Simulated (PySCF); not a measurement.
Gas-phase reaction: C4H8 (isobutene) + 4 C3H8 ⇌ 4 C4H10 (n-butane)

Computed with PySCF and rigid-rotor harmonic-oscillator thermochemistry at 1 bar. 'Table' is the NASA 1993 thermochemical table (part measured, part estimated). S°(298 K) at PBE0/def2-TZVP differs from the NASA 1993 table for C4H10 (n-butane) (-9 J/mol/K); whether the harmonic model or the table's entry is off was not settled. † marks an energy on the PBE0/def2-TZVP geometry and frequencies; other levels use their own. MP2 freezes the core. 6-31G* has spherical d functions here. All species are closed-shell singlets. MP2 isn't extrapolated to the basis-set limit; its ΔH°(298 K) is -85.8 kJ in def2-SVP and -76.0 kJ in def2-TZVPP. The harmonic model lacks anharmonicity and excited electronic states, which grow with temperature; levels with a mode under 35 cm⁻¹ are left out. Internal rotation in C4H8 (isobutene), C3H8, C4H10 (n-butane) is treated as a harmonic vibration of one conformer, which makes the entropy rough.

ΔH° and ΔS° at 298 K: table -67 kJ, -135 J/K; BLYP/def2-TZVP† -26 kJ, -162 J/K; HF/6-31G* -61 kJ, -165 J/K; MP2/def2-TZVPP† -76 kJ, -162 J/K.

**Question.** With the heat capacities included, give log10 K at 800, 1200, 1400, 1600, 2000 K for each.

**Answer.** 
| T (K) | table | BLYP/def2-TZVP† | HF/6-31G* | MP2/def2-TZVPP† |
|---|---|---|---|---|
| 800 | -2.4 | -6.7 | -4.6 | -3.5 |
| 1200 | -3.6 | -7.2 | -5.9 | -5.0 |
| 1400 | -4.0 | -7.3 | -6.2 | -5.4 |
| 1600 | -4.2 | -7.4 | -6.4 | -5.7 |
| 2000 | -4.5 | -7.4 | -6.7 | -6.1 |
Ten kJ in ΔG° is worth 0.65 decades in K at 800 K and 0.26 at 2000 K. Holding ΔH° and ΔS° at their 298 K values would give -5.3 (table), -7.8 (BLYP/def2-TZVP†), -7.0 (HF/6-31G*) at 2000 K.
